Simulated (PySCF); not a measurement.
CH6O2Si2, SMILES [SiH2](C(O)=O)[SiH3]. Geometry: ωB97X-D3(BJ)/def2-SVP. One conformer was computed; it need not be the lowest.

Computed equilibrium geometry at ωB97X-D3(BJ)/def2-SVP (PySCF confirms it by a frequency run) as Cartesian coordinates in Å (one conformer of several):
```xyz
11

O      2.3801    -0.7825     0.1773
C      1.3761    -0.1400     0.0125
O      1.3373     1.2003     0.1968
Si    -0.3400    -0.8333    -0.5439
Si    -1.9788     0.5783     0.3289
H      2.2325     1.4791     0.4603
H     -0.3439    -0.8316    -2.0350
H     -0.4372    -2.2326    -0.0476
H     -1.7819     0.6994     1.8025
H     -1.8590     1.9225    -0.3029
H     -3.3423     0.0306     0.0649
```
